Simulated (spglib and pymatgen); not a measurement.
Total pair distribution g(r) of the ideal crystal, all pairs weighted alike, broadened by a Gaussian of σ = 0.08 Å:

```
r (Å)  g(r)
-----  ----
2.0    0.00
2.1    0.06
2.2    0.71
2.3    2.13
2.4    1.85
2.5    0.72
2.6    1.13
2.7    3.76
2.8    3.44
2.9    1.48
3.0    0.96
3.1    0.90
3.2    0.85
3.3    0.81
3.4    0.35
3.5    0.07
3.6    0.23
3.7    0.62
3.8    0.94
3.9    0.94
4.0    0.97
4.1    0.88
4.2    0.64
4.3    0.54
4.4    0.69
4.5    1.19
4.6    1.51
4.7    1.71
4.8    1.30
4.9    0.99
5.0    1.57
5.1    1.62
5.2    0.88
5.3    0.41
5.4    0.51
5.5    0.86
5.6    1.06
5.7    0.80
5.8    0.82
5.9    1.25
6.0    1.38
```

Q: To which candidate does the pair distribution belong?
A. Hf(CoSi)2, I4/mmm (No. 139), a = b = 3.6974 Å, c = 9.5406 Å, α = β = γ = 90.00°
B. HfSiO4, I4₁/amd, origin choice 1 (No. 141), a = b = 6.5534 Å, c = 5.9645 Å, α = β = γ = 90.00°
C. HfSiSe, P4/nmm, origin choice 1 (No. 129), a = b = 3.5592 Å, c = 8.7083 Å, α = β = γ = 90.00°
D. HfCoSi, Pnma (No. 62), a = 6.3479 Å, b = 3.8550 Å, c = 7.0032 Å, α = β = γ = 90.00°

A: D, HfCoSi, Pnma (No. 62), a = 6.3479 Å, b = 3.8550 Å, c = 7.0032 Å, α = β = γ = 90.00°

Other candidates: HfSiO4, DFT-relaxed, Materials Project mp-4609; Hf(CoSi)2, DFT-relaxed, Materials Project mp-571367; HfSiSe, DFT-relaxed, Materials Project mp-13962.

The structure is the DFT-relaxed one (GGA, GGA+U or r2SCAN) of Materials Project entry mp-1103227. Worked out with spglib and pymatgen to 0.01 Å.
